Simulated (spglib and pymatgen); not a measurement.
# FeMo₃PtN: a form to analyse

Space group P2₁3 (No. 198); a = b = c = 6.7810 Å, α = β = γ = 90.00°

```
atom  site  symmetry       x       y       z
----  ----  --------  ------  ------  ------
Fe      4a       .3.  0.6843  0.6843  0.6843
Mo     12b         1  0.1289  0.1962  0.4582
Pt      4a       .3.  0.0625  0.0625  0.0625
N       4a       .3.  0.3745  0.3745  0.3745
```

Question: Compute the powder pattern for Cu Kα1 radiation (λ = 1.54056 Å).

Answer: Simulated powder pattern, Cu Kα1, λ = 1.54056 Å (kinematic, ideal powder, no thermal factors, no anomalous dispersion; the 30 strongest lines at most, above 1 %, up to 2θ = 90°):

```json
[
 {"2θ (°)": "18.49", "I/Imax (%)": "5.2", "hkl": "(110)"},
 {"2θ (°)": "22.69", "I/Imax (%)": "12", "hkl": "(111)"},
 {"2θ (°)": "26.26", "I/Imax (%)": "10", "hkl": "(200)"},
 {"2θ (°)": "29.43", "I/Imax (%)": "12", "hkl": "(210)+(201)"},
 {"2θ (°)": "32.31", "I/Imax (%)": "4.9", "hkl": "(211)"},
 {"2θ (°)": "37.48", "I/Imax (%)": "2.7", "hkl": "(220)"},
 {"2θ (°)": "39.85", "I/Imax (%)": "100", "hkl": "(221)"},
 {"2θ (°)": "42.10", "I/Imax (%)": "57", "hkl": "(310)+(301)"},
 {"2θ (°)": "44.26", "I/Imax (%)": "29", "hkl": "(311)"},
 {"2θ (°)": "46.34", "I/Imax (%)": "1.1", "hkl": "(222)"},
 {"2θ (°)": "48.36", "I/Imax (%)": "3.5", "hkl": "(302)+(320)"},
 {"2θ (°)": "50.30", "I/Imax (%)": "19", "hkl": "(321)+(312)"},
 {"2θ (°)": "55.86", "I/Imax (%)": "6.2", "hkl": "(401)+(322)"},
 {"2θ (°)": "57.62", "I/Imax (%)": "6.9", "hkl": "(411)+(330)"},
 {"2θ (°)": "59.36", "I/Imax (%)": "2.1", "hkl": "(331)"},
 {"2θ (°)": "61.06", "I/Imax (%)": "4.3", "hkl": "(402)+(420)"},
 {"2θ (°)": "62.74", "I/Imax (%)": "2.7", "hkl": "(421)+(412)"},
 {"2θ (°)": "64.39", "I/Imax (%)": "1.0", "hkl": "(332)"},
 {"2θ (°)": "67.63", "I/Imax (%)": "2.4", "hkl": "(422)"},
 {"2θ (°)": "69.22", "I/Imax (%)": "4.3", "hkl": "(403)+(430)"},
 {"2θ (°)": "70.79", "I/Imax (%)": "32", "hkl": "(413)+(431)"},
 {"2θ (°)": "72.35", "I/Imax (%)": "6.1", "hkl": "(511)+(333)"},
 {"2θ (°)": "75.43", "I/Imax (%)": "24", "hkl": "(432)+(502)"},
 {"2θ (°)": "76.95", "I/Imax (%)": "8.1", "hkl": "(521)+(512)"},
 {"2θ (°)": "82.96", "I/Imax (%)": "2.7", "hkl": "(433)+(530)"},
 {"2θ (°)": "84.45", "I/Imax (%)": "5.0", "hkl": "(531)+(513)"},
 {"2θ (°)": "85.93", "I/Imax (%)": "10", "hkl": "(442)+(600)"},
 {"2θ (°)": "87.41", "I/Imax (%)": "4.7", "hkl": "(601)+(610)"},
 {"2θ (°)": "88.89", "I/Imax (%)": "4.3", "hkl": "(532)+(611)"}
]
```

Structure: Materials Project mp-1225033, relaxed with DFT. (spglib and pymatgen; tolerance 0.01 Å.)
